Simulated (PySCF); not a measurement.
Gas-phase reaction: CH₂FCF₃ + 2 CH ⇌ 2 CH₂CF₂

Energies from PySCF (xtb for GFN2), thermal terms from the rigid-rotor harmonic-oscillator model, ideal gas at 1 bar. † marks an energy on the PBE0/def2-TZVP geometry and frequencies; other levels use their own. 6-31G* has spherical d functions here. Open shells (unrestricted): CH (multiplicity 2, electronic degeneracy 4); the rest are closed-shell singlets. GFN2 has no spin-polarisation term. Spin-orbit splitting is ignored; it lowers the true energy and changes the entropy of CH. B3LYP is the form with VWN-RPA correlation. The harmonic model lacks anharmonicity and excited electronic states, which grow with temperature; levels with a mode under 35 cm⁻¹ are left out. Internal rotation in CH₂FCF₃ is treated as a harmonic vibration of one conformer, which makes the entropy rough. Warning, spin contamination: CH (B3LYP/def2-TZVP†, BLYP/def2-TZVP†, PBE/def2-TZVP†, PBE0/def2-QZVP†, PBE0/def2-SVP†, LDA/def2-TZVP†, ωB97X-V/def2-TZVP†).

| level | ΔE electronic, kJ | ΔH°(298 K), kJ | ΔS°(298 K), J/K | ΔG°(1000 K), kJ |
|---|---|---|---|---|
| B3LYP/6-31G* | -1023 | -992 | -153 | -832 |
| B3LYP/def2-TZVP† | -1020 | -990 | -153 | -830 |
| BLYP/def2-TZVP† | -1034 | -1004 | -153 | -844 |
| GFN2-xTB | -1242 | -1210 | -155 | -1048 |
| PBE/def2-TZVP† | -1091 | -1061 | -153 | -901 |
| PBE0/def2-QZVP† | -1050 | -1020 | -153 | -860 |
| PBE0/def2-SVP† | -1066 | -1036 | -153 | -876 |
| LDA/def2-TZVP† | -1224 | -1194 | -153 | -1033 |
| ωB97X-V/def2-TZVP† | -1010 | -980 | -153 | -820 |
ΔH° is lowest at GFN2-xTB and highest at ωB97X-V/def2-TZVP†. No reference value is set beside these.
